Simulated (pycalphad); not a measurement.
An equivalent pycalphad script:

```python
from pycalphad import Database, equilibrium, calculate, variables as v
import numpy as np
db = Database('COST507.tdb')
comps = ['TA', 'TI', 'VA']
phases = ['BCC_A2', 'HCP_A3', 'LIQUID']
eq = equilibrium(db, comps, phases, {v.X('TI'): 0.732, v.T: np.arange(3500, 499, -50), v.P: 101325, v.N: 1}, output=['HM', 'SM'])
```

Source of the numbers: pycalphad with the COST 507 light-alloy database (1999); pressure 1 atm. The data set is of 1999 and partly superseded. Phase fractions are per mole of atoms. Kinetics are ignored, which matters at the lower temperatures.

Results at three of the temperatures:

```
T = 2900.00 K, P = 101325 Pa, N = 1 mol of atoms
G = -237328 J/mol, H = 115385 J/mol, S = 121.62 J/(mol K)  (SER reference)
chemical potentials (J/mol): Ta -256622, Ti -230264
phase             fraction      x(Ta)      x(Ti)
LIQUID              1.0000     0.2680     0.7320
```

```
T = 2800.00 K, P = 101325 Pa, N = 1 mol of atoms
G = -225244 J/mol, H = 110893 J/mol, S = 120.05 J/(mol K)  (SER reference)
chemical potentials (J/mol): Ta -243867, Ti -218425
phase             fraction      x(Ta)      x(Ti)
LIQUID              1.0000     0.2680     0.7320
```

```
T = 2050.00 K, P = 101325 Pa, N = 1 mol of atoms
G = -141297 J/mol, H = 59839 J/mol, S = 98.11 J/(mol K)  (SER reference)
chemical potentials (J/mol): Ta -160147, Ti -134395
phase             fraction      x(Ta)      x(Ti)
BCC_A2              1.0000     0.2680     0.7320
```

Changes of the phase set, refined by bisection:

```tsv
T (K)	phases above	phases below
2248.0	liquid	bcc + liquid
2140.5	bcc + liquid	bcc
926.9	bcc	bcc + hcp
```

BCC_A2 is bcc.
